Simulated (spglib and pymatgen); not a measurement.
```cif
data_Ga4Pd4Sm4
_chemical_formula_sum 'Sm4 Ga4 Pd4'
_space_group_name_H-M_alt 'Pnma'
_space_group_IT_number 62
_space_group_name_Hall '-P 2ac 2n'
_cell_length_a 7.11463
_cell_length_b 4.52739
_cell_length_c 7.57593
_cell_angle_alpha 90.000
_cell_angle_beta 90.000
_cell_angle_gamma 90.000
loop_
_space_group_symop_operation_xyz
  'x, y, z'
  '-x, -y, -z'
  '-x+1/2, -y, z+1/2'
  'x+1/2, y, -z+1/2'
  'x+1/2, -y+1/2, -z+1/2'
  '-x+1/2, y+1/2, z+1/2'
  '-x, y+1/2, -z'
  'x, -y+1/2, z'
loop_
_atom_site_label
_atom_site_type_symbol
_atom_site_symmetry_multiplicity
_atom_site_Wyckoff_symbol
_atom_site_fract_x
_atom_site_fract_y
_atom_site_fract_z
_atom_site_occupancy
Sm1 Sm 4 c 0.01983 0.25000 0.69830 1
Ga1 Ga 4 c 0.17583 0.25000 0.07887 1
Pd1 Pd 4 c 0.28952 0.25000 0.40726 1
```

### Question
Compute the powder pattern for Cu Kα radiation (λ = 1.54184 Å).

### Answer
Simulated powder pattern, Cu Kα, λ = 1.54184 Å (kinematic, ideal powder, no thermal factors, no anomalous dispersion; the 30 strongest lines at most, above 1 %, up to 2θ = 90°):

```tsv
2θ (°)	I/Imax (%)	hkl
22.88	6.1	(011)
26.13	6.4	(111)
33.31	48	(112)
34.17	100	(211)
34.59	34	(202)
37.80	12	(103)
39.82	41	(020)
39.83	21	(301)
40.92	48	(013)
45.10	4.7	(302)
51.37	5.0	(400)
52.97	4.7	(303)
53.75	19	(222)
54.04	5.3	(114)
54.92	4.2	(204)
56.07	7.8	(123)
56.94	5.4	(411)
57.59	14	(321)
62.69	7.6	(105)
66.46	20	(314)
66.90	5.7	(420)+(501)
68.18	5.9	(132)
68.27	4.4	(323)
68.69	13	(231)
69.96	3.9	(224)
73.04	8.1	(033)
74.21	10	(512)
76.89	8.3	(125)
85.32	3.7	(504)+(431)
85.86	4.3	(040)
```

Structure: Materials Project mp-1102601, relaxed with DFT. (spglib and pymatgen; tolerance 0.01 Å.)
